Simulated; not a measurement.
Breaking a bond: AlBe (anion, charge -1), lowest triplet found (which spin is the ground state isn't settled by this scan).

Levels: NEVPT4(SD) = FIC NEVPT4(SD) on CASSCF(6,8)/aug-cc-pVDZ, frozen core; UCCSD = CCSD on UHF/aug-cc-pVDZ, frozen core; UKS-CAM-B3LYP = unrestricted CAM-B3LYP/aug-cc-pVDZ.

Energies are in eV, each relative to the lowest point of its own curve between 1.88 and 2.71 Å, where full CI is lowest.

```
R / Å  NEVPT4(SD)  UCCSD  UKS-CAM-B3LYP
-----  ----------  -----  -------------
1.57        4.102  4.042          3.632
1.70        2.397  2.350          2.053
1.80        1.503  1.465          1.247
1.88        0.989  0.957          0.795
1.99        0.503  0.484          0.385
2.07        0.276  0.270              ?
2.15        0.128  0.130          0.092
2.17        0.101  0.105          0.074
2.24        0.034  0.041          0.033
2.32        0.000  0.005              ?
2.43            ?  0.000          0.000
2.57        0.072  0.030          0.021
2.71        0.171  0.065              ?
2.94            ?  0.147              ?
```

Task: What belongs in the gaps?

Result: 
- 2.07, UKS-CAM-B3LYP: 0.202
- 2.32, UKS-CAM-B3LYP: 0.006
- 2.43, NEVPT4(SD): 0.006
- 2.71, UKS-CAM-B3LYP: 0.075
- 2.94, NEVPT4(SD): 0.393
- 2.94, UKS-CAM-B3LYP: 0.200

The scan ran from 1.57 to 7.43 Å; beyond the distances shown full CI changes its symmetry label. Where the anion isn't bound against loss of the electron, the finite basis alone holds it. The unrestricted determinant behind UCCSD is spin-contaminated at 1.57 to 2.94 Å (<S²> up to 2.8, against 2.00 for a pure triplet). The unrestricted determinant behind UKS-CAM-B3LYP is spin-contaminated at 1.57 to 2.32 Å (<S²> up to 2.3, against 2.00 for a pure triplet).
